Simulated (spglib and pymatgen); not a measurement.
Space group Pm-3m (No. 221); a = b = c = 4.761 Å, α = β = γ = 90.00°

```
atom  site  symmetry       x       y       z
----  ----  --------  ------  ------  ------
Pm      3c    4/mm.m  0.0000  0.5000  0.5000
Ge      1a      m-3m  0.0000  0.0000  0.0000
```

Task: List the strongest reflections for Cu Kα radiation (λ = 1.54184 Å).

Result: Simulated powder pattern, Cu Kα, λ = 1.54184 Å (kinematic, ideal powder, no thermal factors, no anomalous dispersion; the 30 strongest lines at most, above 1 %, up to 2θ = 90°):

```json
[
 {"2θ (°)": "18.64", "I/Imax (%)": "5.4", "hkl": "(100)"},
 {"2θ (°)": "26.48", "I/Imax (%)": "4.8", "hkl": "(110)"},
 {"2θ (°)": "32.57", "I/Imax (%)": "100", "hkl": "(111)"},
 {"2θ (°)": "37.79", "I/Imax (%)": "50", "hkl": "(200)"},
 {"2θ (°)": "42.45", "I/Imax (%)": "2.8", "hkl": "(210)"},
 {"2θ (°)": "46.73", "I/Imax (%)": "2.1", "hkl": "(211)"},
 {"2θ (°)": "54.51", "I/Imax (%)": "34", "hkl": "(220)"},
 {"2θ (°)": "58.12", "I/Imax (%)": "1.4", "hkl": "(221)+(300)"},
 {"2θ (°)": "64.96", "I/Imax (%)": "40", "hkl": "(311)"},
 {"2θ (°)": "68.24", "I/Imax (%)": "12", "hkl": "(222)"},
 {"2θ (°)": "74.58", "I/Imax (%)": "1.1", "hkl": "(321)"},
 {"2θ (°)": "80.73", "I/Imax (%)": "5.5", "hkl": "(400)"},
 {"2θ (°)": "89.79", "I/Imax (%)": "18", "hkl": "(331)"}
]
```

The structure is the DFT-relaxed one (GGA, GGA+U or r2SCAN) of Materials Project entry mp-862731. Analysis: spglib and pymatgen, 0.01 Å.
